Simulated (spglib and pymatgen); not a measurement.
Space group Pm-3m (No. 221); a = b = c = 3.901 Å, α = β = γ = 90.00°

```csv
atom,site,symmetry,x,y,z
V,1a,m-3m,0.0000,0.0000,0.0000
Pt,3c,4/mm.m,0.0000,0.5000,0.5000
```

### Question
Decompose the zone-centre vibrations into irreducible representations and say which are IR or Raman active.

### Answer
Point group m-3m, 4 atoms in the primitive cell, 12 modes. Γ = 3T1u + T2u. Acoustic: T1u. IR active: 2T1u. Raman active: none. Silent: T2u. (Labels as in phonopy's character tables, standard setting.)

Coordinates from mp-372 of the Materials Project (computed, not measured). (spglib and pymatgen; tolerance 0.01 Å.)
